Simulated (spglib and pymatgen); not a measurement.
# Tl3Cd2I7: one structure

```cif
data_Cd4I14Tl6
_chemical_formula_sum 'Tl6 Cd4 I14'
_space_group_name_H-M_alt 'Pbam'
_space_group_IT_number 55
_space_group_name_Hall '-P 2 2ab'
_cell_length_a 14.07168
_cell_length_b 15.16443
_cell_length_c 4.54072
_cell_angle_alpha 90.000
_cell_angle_beta 90.000
_cell_angle_gamma 90.000
loop_
_space_group_symop_operation_xyz
  'x, y, z'
  '-x, -y, -z'
  '-x, -y, z'
  'x, y, -z'
  'x+1/2, -y+1/2, -z'
  '-x+1/2, y+1/2, z'
  '-x+1/2, y+1/2, -z'
  'x+1/2, -y+1/2, z'
loop_
_atom_site_label
_atom_site_type_symbol
_atom_site_symmetry_multiplicity
_atom_site_Wyckoff_symbol
_atom_site_fract_x
_atom_site_fract_y
_atom_site_fract_z
_atom_site_occupancy
Tl1 Tl 2 c 0.00000 0.50000 0.00000 1
Tl2 Tl 4 g 0.10767 0.13662 0.00000 1
Cd1 Cd 4 h 0.25457 0.38618 0.50000 1
I1 I 4 g 0.34025 0.30568 0.00000 1
I2 I 2 b 0.50000 0.50000 0.50000 1
I3 I 4 h 0.29591 0.06348 0.50000 1
I4 I 4 h 0.06502 0.31742 0.50000 1
```

Q: List the strongest reflections for Co Kα radiation (λ = 1.79026 Å).

A: Simulated powder pattern, Co Kα, λ = 1.79026 Å (kinematic, ideal powder, no thermal factors, no anomalous dispersion; the 30 strongest lines at most, above 1 %, up to 2θ = 90°):

```
2θ (°)  d (Å)  I/Imax (%)    hkl
------  -----  ----------  -----
16.12   6.382          10  (210)
21.69   4.757          10  (130)
27.14   3.815         9.5  (201)
27.59   3.754          10  (121)
28.31   3.661          14  (140)
30.18   3.438          14  (330)
30.28   3.427          29  (410)
30.45   3.408          26  (221)
31.12   3.337          12  (240)
31.63   3.285         100  (131)
32.58   3.191          22  (420)
32.60   3.189          49  (311)
34.19   3.045          27  (231)
34.76   2.997          16  (321)
37.49   2.785          11  (250)
37.55   2.781          23  (401)
37.75   2.767         8.4  (510)
44.21   2.379          12  (260)
46.44   2.270          32  (002)
47.06   2.242          16  (441)
47.45   2.225          14  (360)
48.45   2.182          21  (161)
53.33   1.994          11  (640)
56.45   1.893          10  (412)
57.88   1.850         8.9  (422)
60.14   1.786          12  (721)
67.76   1.606          14  (571)
68.57   1.589         9.3  (362)
73.37   1.498         8.5  (642)
76.72   1.442         8.7  (133)
```

Structure: Materials Project mp-28432, relaxed with DFT. Worked out with spglib and pymatgen to 0.01 Å.
